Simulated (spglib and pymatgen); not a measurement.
## HgPPt5 in P4/mmm

Space group P4/mmm (No. 123); a = b = 3.9390 Å, c = 7.2098 Å, α = β = γ = 90.00°

```
atom  site  symmetry       x       y       z
----  ----  --------  ------  ------  ------
Hg      1c     4/mmm  0.5000  0.5000  0.0000
P       1b     4/mmm  0.0000  0.0000  0.5000
Pt      4i      2mm.  0.0000  0.5000  0.3031
Pt      1a     4/mmm  0.0000  0.0000  0.0000
```

**Question.** How many optical modes are there at Γ, of which symmetry, and which show in IR and Raman spectra?

**Answer.** Point group 4/mmm, 7 atoms in the primitive cell, 21 modes. Γ = A1g + B1g + 2Eg + 4A2u + B2u + 5Eu. Acoustic: A2u + Eu. IR active: 3A2u + 4Eu. Raman active: A1g + B1g + 2Eg. Silent: B2u. (Labels as in phonopy's character tables, standard setting.)

The structure is the DFT-relaxed one (GGA, GGA+U or r2SCAN) of Materials Project entry mp-1025386. By spglib and pymatgen, symprec 0.01 Å.
